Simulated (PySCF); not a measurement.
Gas-phase reaction: H3SiNH2 + 2 SiH + 2 H = trisilylamine

Energies from PySCF, thermal terms from the rigid-rotor harmonic-oscillator model, ideal gas at 1 bar. † marks an energy on the PBE0/def2-TZVP geometry and frequencies; other levels use their own. MP2 and CCSD(T) freeze the core. Open shells (unrestricted): SiH (multiplicity 2, electronic degeneracy 4), H (multiplicity 2); the rest are closed-shell singlets. Spin-orbit splitting is ignored; it lowers the true energy and changes the entropy of SiH. H3SiNH2: computed as isolated molecules; such fragments, hydroxides, amides, oligomers or adducts are transient or little studied in the gas. MP2 isn't extrapolated to the basis-set limit; its ΔH°(298 K) is -1159.6 kJ in def2-SVP and -1215.6 kJ in def2-TZVPP. CCSD(T) isn't extrapolated to the basis-set limit. The harmonic model lacks anharmonicity and excited electronic states, which grow with temperature; levels with a mode under 35 cm⁻¹ are left out. Internal rotation in H3SiNH2, trisilylamine is treated as a harmonic vibration of one conformer, which makes the entropy rough.

| level | ΔE electronic, kJ | ΔH°(298 K), kJ | ΔS°(298 K), J/K | ΔG°(1000 K), kJ |
|---|---|---|---|---|
| BLYP/def2-TZVP† | -1163 | -1123 | -524 | -592 |
| CCSD(T)/def2-SVP† | -1181 | -1141 | -524 | -610 |
| HF/def2-TZVP† | -1041 | -1001 | -524 | -470 |
| M06-2X/def2-TZVP† | -1253 | -1213 | -524 | -682 |
| MP2/def2-SVP† | -1200 | -1160 | -524 | -629 |
| PBE/def2-SVP | -1191 | -1152 | -512 | -634 |
| PBE/def2-TZVP† | -1196 | -1156 | -524 | -625 |
ΔH° is lowest at M06-2X/def2-TZVP† and highest at HF/def2-TZVP†. No reference value is set beside these.
